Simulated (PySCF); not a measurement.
GeH8N2Si, SMILES [GeH3][NH][SiH2]N. Atoms are numbered in the order given.

```xyz
12

Si     1.6646     0.2580    -0.3501
N      2.8068     0.4527     0.9304
N      0.2330    -0.4960     0.2716
Ge    -1.5280    -0.1352    -0.1180
H      2.4227    -0.5310    -1.3742
H      1.1497     1.5013    -1.0130
H      2.6044     1.0389     1.7343
H      3.8018     0.4312     0.7323
H      0.3796    -1.3410     0.8223
H     -2.3616    -0.3966     1.1486
H     -2.0721    -1.0231    -1.2560
H     -1.6113     1.3385    -0.5319
```
Charge 0, spin multiplicity 1.

Geometry optimised at r2SCAN-D4/def2-SVP. This is a generated structure with no PubChem entry under its InChIKey; it may be hypothetical. The values are those of a single conformer.

Two levels are set side by side: PBE/pcSseg-1 (PySCF) and HF/pcSseg-1 (PySCF). GIAO shifts against GeH4 (⁷³Ge), NH3 (¹⁵N), TMS (²⁹Si), TMS (¹H) at the same level; non-relativistic, no solvent, atoms listed together averaged. Differences are taken from unrounded values.

| quantity | HF | PBE | PBE minus HF |
|---|---|---|---|
| δ(²⁹Si) of Si1 (ppm) | -36.8 | -35.2 | 1.6 |
| δ(¹⁵N) of N2 (ppm) | 17.3 | 32.2 | 14.9 |
| δ(¹⁵N) of N3 (ppm) | -0.5 | 25.9 | 26.4 |
| δ(⁷³Ge) of Ge4 (ppm) | 144.0 | 196.6 | 52.7 |
| δ(¹H) of H5, H6 (ppm) | 4.52 | 5.37 | 0.85 |
| δ(¹H) of H9 (ppm) | -0.23 | -0.01 | 0.22 |
| δ(¹H) of H10, H11, H12 (ppm) | 4.58 | 5.15 | 0.57 |

Rough cost on one machine, each run with all the roots and properties that it gave: HF against PBE within a factor of 2.
